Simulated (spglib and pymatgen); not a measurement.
Simulated powder pattern, Cu Kα, λ = 1.54184 Å (kinematic, ideal powder, no thermal factors, no anomalous dispersion; the 14 strongest lines at most, above 1 %, up to 2θ = 90°):

```
2θ (°)  I/Imax (%)
------  ----------
19.54          9.9
29.06           22
34.19           23
39.68           31
40.63          100
43.37           30
45.47           29
56.35           11
58.09          6.0
60.23           18
65.58           23
72.01           18
77.72           14
87.95           21
```

Task: Which structure gives this pattern?
A. YZn, Pm-3m (No. 221), a = b = c = 3.5624 Å, α = β = γ = 90.00°
B. YZn5, P6/mmm (No. 191), a = b = 5.2456 Å, c = 4.1726 Å, α = β = 90.00°, γ = 120.00°
C. ZnSe, F-43m (No. 216), a = b = c = 5.6649 Å, α = β = γ = 90.00°
D. ZnS, P6₃mc (No. 186), a = b = 3.8058 Å, c = 6.2380 Å, α = β = 90.00°, γ = 120.00°

Result: B, YZn5, P6/mmm (No. 191), a = b = 5.2456 Å, c = 4.1726 Å, α = β = 90.00°, γ = 120.00°

Other candidates: ZnS, DFT-relaxed, Materials Project mp-560588; YZn, DFT-relaxed, Materials Project mp-2516; ZnSe, DFT-relaxed, Materials Project mp-1190.

Coordinates from mp-30885 of the Materials Project (computed, not measured). By spglib and pymatgen, symprec 0.01 Å.
